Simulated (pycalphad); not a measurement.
Computed with pycalphad from the COST 507 light-alloy database (1999), at 1 atm. The data set is of 1999 and partly superseded. Amounts are mole fractions of atoms.

Task: Give the equilibrium state of Ta-34.3Al (at.%) at 2150 K.

Result: SIGMA, fraction 0.633, with 29.5 Al at.%; LIQUID, fraction 0.367, with 42.5 Al at.%.

Task: Give the equilibrium state of Ta-34.3Al (at.%) at 2300 K.

Result: 
```
T = 2300.00 K, P = 101325 Pa, N = 1 mol of atoms
G = -178758 J/mol, H = 59513 J/mol, S = 103.60 J/(mol K)  (SER reference)
chemical potentials (J/mol): Ta -169881, Al -195763
phase             fraction      x(Ta)      x(Al)
LIQUID              0.9676     0.6493     0.3507
BCC_A2              0.0324     0.8862     0.1138
```

Database names, with the compositions (at.%) that they take in these runs: SIGMA: Ta 66-72 Al 28-34. BCC_A2 is bcc.
